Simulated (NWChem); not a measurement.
Two isomers of C3H4F2Si, each optimised at PBE0/def2-SVP with NWChem. Flexible species stand in one conformer each, which need not be the lowest. 

A: C#C[C@H](F)[SiH2]F
B: FC=C=C[SiH2]F

**Question.** Which is lower in energy, by how much, and how do their other properties compare?

**Answer.** B is lower by 11.9 kcal/mol in electronic energy; with zero-point energies, B − A = -11.5 kcal/mol.
```
                                       A      B
---------------------------------  -----  -----
highest occupied level (eV)        -7.83  -7.41
orbital gap (eV)                    7.72   6.10
dipole (D)                          2.32   0.51
highest harmonic frequency (cm⁻¹)   3488   3216
zero-point energy (kcal/mol)        37.2   37.6
```
